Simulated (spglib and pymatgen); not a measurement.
**SrEuMgWO6 structure problem**

```cif
data_Eu4Mg4O24Sr4W4
_chemical_formula_sum 'Sr4 Eu4 Mg4 W4 O24'
_space_group_name_H-M_alt 'F-43m'
_space_group_IT_number 216
_space_group_name_Hall 'F -4 2 3'
_cell_length_a 8.01591
_cell_length_b 8.01591
_cell_length_c 8.01591
_cell_angle_alpha 90.000
_cell_angle_beta 90.000
_cell_angle_gamma 90.000
loop_
_atom_site_label
_atom_site_type_symbol
_atom_site_symmetry_multiplicity
_atom_site_Wyckoff_symbol
_atom_site_fract_x
_atom_site_fract_y
_atom_site_fract_z
_atom_site_occupancy
Sr1 Sr 4 c 0.25000 0.25000 0.25000 1
Eu1 Eu 4 d 0.75000 0.75000 0.75000 1
Mg1 Mg 4 a 0.00000 0.00000 0.00000 1
W1 W 4 b 0.50000 0.50000 0.50000 1
O1 O 24 f 0.00000 0.00000 0.25642 1
```

Task: With the formal charges Sr +2, Eu +2, Mg +2, W +6, O -2, give the electrostatic site potentials and the Ewald energy per formula unit.

Result: Ewald energy -387.84 eV per SrEuMgWO6 (-37421 kJ/mol). Potentials: Sr (4c) -19.35 V, Eu (4d) -19.35 V, Mg (4a) -30.26 V, W (4b) -58.80 V, O (24f) 23.75 V (zero of potential: the cell average). This is the point-charge term alone, without repulsion, polarisation or covalency.

Structure: Materials Project mp-1518310, relaxed with DFT. Worked out with spglib and pymatgen to 0.01 Å.
